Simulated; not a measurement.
# Direct or indirect: MgH2O2 sheet (P-3m1)

```
Mg O H
1.0
     3.18505   -0.02124    0.00000
     1.61073    2.74782    0.00000
     0.00000    0.00000   19.00000
Mg O H
1 2 2
Direct
  0.29514 0.36629 0.50000
  0.96182 0.03297 0.55441
  0.62846 0.69960 0.44559
  0.96164 0.03309 0.60513
  0.62834 0.69978 0.39487
```

Method: PBE, independent particles, without spin-orbit coupling, line width 0.1 eV (Gaussian). The band structure gives a fundamental gap of 3.36 eV. The spectrum of vertical transitions near the edge:

| E (eV) | absorbance (%), E ∥ xy |
| --- | --- |
| 2.88 | 0.00 |
| 3.00 | 0.00 |
| 3.12 | 0.00 |
| 3.24 | 0.05 |
| 3.36 | 0.52 |
| 3.48 | 0.95 |
| 3.60 | 0.91 |
| 3.72 | 0.82 |
| 3.84 | 0.74 |
| 3.96 | 0.68 |
| 4.08 | 0.63 |
| 4.20 | 0.60 |
| 4.32 | 0.67 |
| 4.44 | 0.73 |
| 4.56 | 0.69 |

Question: Is the gap direct or indirect, and about where do vertical transitions set in?

Answer: Direct: the band path has its least direct gap at the fundamental one, 3.36 eV, and the curves rise from there. Lines are broadened by 0.1 eV, which spreads the edge.

Note: cells built here by substitution need not match a known phase.

Run times and hardware (PBE, MgH2O2, 5 atoms, cutoff 420 eV), all on 4 threads of AMD EPYC 9R45 (Zen 5), shared host:

| run | k-mesh | dense mesh | wall time |
| --- | --- | --- | --- |
| cell relaxation | 9×9×1 | – | 6.7 s |
| SCF and bands | 10×10×1 | – | 1.3 s |
| SCF and optical response | 10×10×1 | 15×15×1 | 7.9 s |

[Logs are printed without paths, hosts, clocks, repeated set-up lines and the standing remarks that a program may print on its own settings, such as how far it seeks lower states.]
